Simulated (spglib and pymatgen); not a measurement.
## NaYMnWO$_{6}$: one structure

NaYMnWO6: monoclinic, a = 5.4763 Å, b = 5.6777 Å, c = 7.9993 Å, α = 90.00°, β = 90.14°, γ = 90.00°.

Problem. Give the spacings of the planes (0 1 -1) and (-2 1 1) and the angle between them.

Solution. d(0 1 -1) = 4.630 Å, d(-2 1 1) = 2.358 Å, angle between normals 80.3°; both lie in the zone [111].

Problem. Compute d for (-1 1 1) and (-1 3 -2) and their interplanar angle.

Solution. d(-1 1 1) = 3.538 Å, d(-1 3 -2) = 1.632 Å, angle between normals 56.6°; both lie in the zone [-5 -3 -2].

Problem. Give the spacings of the planes (3 -1 1) and (-2 3 1) and the angle between them.

Solution. d(3 -1 1) = 1.697 Å, d(-2 3 1) = 1.529 Å, angle between normals 136.0°; both lie in the zone [-4 -5 7].

Coordinates from mp-1105401 of the Materials Project (computed, not measured). Analysis: spglib and pymatgen, 0.01 Å.
